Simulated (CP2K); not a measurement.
The O K edge of methyl vinyl ketone was computed by TDDFT (CP2K XAS_TDP, aug-cc-pVDZ, TDA) at these levels: PBE0, PBEh(45%) and PBEh(45%) + GW2X. The first three lines of O5 (bonded to C) with a strength over 0.0015, energy in eV and strength:

```tsv
run	first	second	third
1	526.15 (0.040)	531.55 (0.004)	533.68 (0.002)
2	518.30 (0.030)	522.12 (0.006)	522.93 (0.002)
3	530.85 (0.040)	536.25 (0.004)	538.38 (0.002)
```

Q: Which run is which?

Run 1: PBEh(45%) (45 % exact exchange). Run 2: PBE0 (25 % exact exchange). Run 3: PBEh(45%) + GW2X (45 % exact exchange). Self-interaction lifts the core level, so the uncorrected lines rise with the share of exact exchange. The GW2X run keeps the spacings of its parent: 5.40 eV between the first two lines in run 3, 5.40 eV in run 1. Its shift is +4.70 eV, since the Kohn–Sham level at this share of exchange lies that far above the quasiparticle level.

Wall times in the study that this comes from, which may hold more runs than are used here (CP2K, core-level spectrum, C4H6O, 11 atoms, basis aug-cc-pVDZ), all on 2 threads of Arm Neoverse V2, shared host:

| level | runs | wall time |
| --- | --- | --- |
| PBEh(45%), all-electron | 2 | 17 to 66 s each |
| PBE0, all-electron | 1 | 62 s |

[Banner, clock and machine lines of the logs are left out without a mark of their own.]

[Logs are printed without paths, hosts, clocks, repeated set-up lines and the standing remarks that a program may print on its own settings, such as how far it seeks lower states.]

[Hosts, paths, dates, database ids (printed as entryN), source tags and the programs' standing remarks are cut or masked in the printed files.]
